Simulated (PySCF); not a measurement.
Si(F)2(Br)(Me) (CH3BrF2Si), SMILES F[Si](Br)(F)C. Atoms are numbered in the order given.

```xyz
8

C     -1.5803    -1.6151     0.0000
Si     0.0689    -0.8044     0.0000
F      0.9274    -1.2500     1.2896
F      0.9274    -1.2500    -1.2896
Br    -0.0686     1.3947     0.0000
H     -2.1557    -1.3255     0.8922
H     -2.1557    -1.3255    -0.8922
H     -1.4627    -2.7105     0.0000
```
Charge 0, spin multiplicity 1.

Geometry: r2SCAN-D4/def2-SVP.

Calculation: PBE/def2-TZVP (PySCF).

Symmetry labels are those of the subgroup Cs that the program uses (full group Cs).

Computed valence orbital energies around the gap with their symmetry:
```json
[
 {"orbital": "HOMO−7", "symmetry": "A\"", "energy (eV)": "-10.75"},
 {"orbital": "HOMO−6", "symmetry": "A'", "energy (eV)": "-10.53"},
 {"orbital": "HOMO−5", "symmetry": "A\"", "energy (eV)": "-10.30"},
 {"orbital": "HOMO−4", "symmetry": "A'", "energy (eV)": "-9.95"},
 {"orbital": "HOMO−3", "symmetry": "A\"", "energy (eV)": "-9.92"},
 {"orbital": "HOMO−2", "symmetry": "A'", "energy (eV)": "-8.63"},
 {"orbital": "HOMO−1", "symmetry": "A\"", "energy (eV)": "-7.69"},
 {"orbital": "HOMO", "symmetry": "A'", "energy (eV)": "-7.65"},
 {"orbital": "LUMO", "symmetry": "A'", "energy (eV)": "-0.53"},
 {"orbital": "LUMO+1", "symmetry": "A\"", "energy (eV)": "0.15"},
 {"orbital": "LUMO+2", "symmetry": "A'", "energy (eV)": "0.35"},
 {"orbital": "LUMO+3", "symmetry": "A'", "energy (eV)": "0.58"}
]
```
